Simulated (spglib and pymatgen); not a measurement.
Ce₂BiO₂ in I4/mmm

Space group I4/mmm (No. 139); a = 4.019 Å, b = 4.019 Å, c = 13.297 Å, α = 90.00°, β = 90.00°, γ = 90.00°

| atom | site | symmetry | x | y | z |
|---|---|---|---|---|---|
| Ce | 4e | 4mm | 0.0000 | 0.0000 | 0.3402 |
| Bi | 2a | 4/mmm | 0.0000 | 0.0000 | 0.0000 |
| O | 4d | -4m2 | 0.0000 | 0.5000 | 0.2500 |

The cell is strained by +2 % along [100]; perpendicular directions and fractional coordinates are kept.

**Question.** Which space group has the crystal after this change?

**Answer.** Orthorhombic, point group mmm (order 8, from 16), Pearson symbol oI10. (No energy is implied.) Sites in one of the equivalent settings:

Space group Immm (No. 71); a = 4.0195 Å, b = 4.0999 Å, c = 13.2968 Å, α = 90.00°, β = 90.00°, γ = 90.00°

| atom | site | symmetry | x | y | z |
|---|---|---|---|---|---|
| Ce | 4i | mm2 | 0.0000 | 0.0000 | 0.3402 |
| Bi | 2a | mmm | 0.0000 | 0.0000 | 0.0000 |
| O | 4j | mm2 | 0.0000 | 0.5000 | 0.2500 |

The structure is the DFT-relaxed one (GGA, GGA+U or r2SCAN) of Materials Project entry mp-23003. Analysis: spglib and pymatgen, 0.01 Å.
